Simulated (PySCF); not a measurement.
Gas-phase reaction: 2 ZrCl2(OH)2 + Cl2 ⇌ 2 ZrCl3OH + 2 OH

Energies from PySCF (xtb for GFN2), thermal terms from the rigid-rotor harmonic-oscillator model, ideal gas at 1 bar. † marks an energy on the PBE0/def2-TZVP geometry and frequencies; other levels use their own. Open shells (unrestricted): OH (multiplicity 2); the rest are closed-shell singlets. GFN2 has no spin-polarisation term. Spin-orbit splitting is ignored; it lowers the true energy and changes the entropy of OH. Zr: scalar-relativistic def2 core potential, no spin-orbit coupling. ZrCl2(OH)2, ZrCl3OH: computed as isolated molecules; such fragments, hydroxides, amides, oligomers or adducts are transient or little studied in the gas.

BLYP/def2-TZVP† gives ΔH°(298 K) = 334 kJ.

**Question.** What do GFN2-xTB, M06-2X/def2-TZVP†, ωB97X-V/def2-TZVP† give?

**Answer.** GFN2-xTB: 538 kJ; M06-2X/def2-TZVP†: 332 kJ; ωB97X-V/def2-TZVP†: 327 kJ. For scale, ΔH°(298 K) is 334 kJ at this level, 333 kJ at ωB97M-V/def2-TZVP†, and runs from 100 to 538 kJ over the 18 levels computed.
